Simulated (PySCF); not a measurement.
Mg(SeH)(OSiH3) (H4MgOSeSi), SMILES [Mg]([SeH])[O][SiH3]. Atoms are numbered in the order given.

```xyz
8

Mg     0.0887    -0.0805    -0.0808
Se    -1.4214     1.3652     1.1462
H     -1.2421     0.5231     2.3492
O      1.2060    -1.1411    -1.0057
Si     2.2263    -2.1108    -1.8510
H      1.4732    -3.0169    -2.7749
H      3.0396    -2.9715    -0.9347
H      3.1774    -1.3054    -2.6806
```

Geometry: B3LYP-D3(BJ)/def2-SVP. The structure was generated by enumeration; whether it is a known compound was not checked. The values are those of a single conformer.

Two levels are set side by side: PBE/pcSseg-1 (PySCF) and KT2/pcSseg-1 (PySCF). GIAO shifts against H2O (¹⁷O), Me2Se (⁷⁷Se), TMS (²⁹Si), TMS (¹H) at the same level; non-relativistic, no solvent, atoms listed together averaged. Differences are taken from unrounded values.

```json
[
 {"quantity": "δ(⁷⁷Se) of Se2 (ppm)", "KT2": "-794.1", "PBE": "-841.5", "PBE minus KT2": "-47.3"},
 {"quantity": "δ(¹H) of H3 (ppm)", "KT2": "-1.06", "PBE": "-1.14", "PBE minus KT2": "-0.07"},
 {"quantity": "δ(¹⁷O) of O4 (ppm)", "KT2": "-2.5", "PBE": "2.6", "PBE minus KT2": "5.1"},
 {"quantity": "δ(²⁹Si) of Si5 (ppm)", "KT2": "-39.2", "PBE": "-43.6", "PBE minus KT2": "-4.3"},
 {"quantity": "δ(¹H) of H6, H7, H8 (ppm)", "KT2": "5.63", "PBE": "5.69", "PBE minus KT2": "0.06"}
]
```

Rough cost on one machine, each run with all the roots and properties that it gave: KT2 against PBE within a factor of 2.
